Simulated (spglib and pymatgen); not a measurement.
Space group Cmmm (No. 65); a = 10.4743 Å, b = 15.4958 Å, c = 3.9751 Å, α = β = γ = 90.00°

```csv
atom,site,symmetry,x,y,z
K,4i,m2m,0.0000,0.2981,0.0000
Y,2a,mmm,0.0000,0.0000,0.0000
Nb,8q,..m,0.1889,0.1295,0.5000
Nb,2c,mmm,0.0000,0.5000,0.5000
O,4h,2mm,0.3727,0.5000,0.5000
O,4j,m2m,0.5000,0.3386,0.5000
O,8q,..m,0.3652,0.0924,0.5000
O,8p,..m,0.1634,0.1159,0.0000
O,4f,..2/m,0.2500,0.2500,0.5000
O,2b,mmm,0.0000,0.5000,0.0000
```

Problem. Do the factor-group analysis of the Γ-point phonons.

Solution. Point group mmm, 23 atoms in the primitive cell, 69 modes. Γ = 9Ag + 9B1g + 4B2g + 5B3g + 4Au + 10B1u + 14B2u + 14B3u. Acoustic: B1u + B2u + B3u. IR active: 9B1u + 13B2u + 13B3u. Raman active: 9Ag + 9B1g + 4B2g + 5B3g. Silent: 4Au. (Labels as in phonopy's character tables, standard setting.)

Structure: Materials Project mp-558325, relaxed with DFT. By spglib and pymatgen, symprec 0.01 Å.
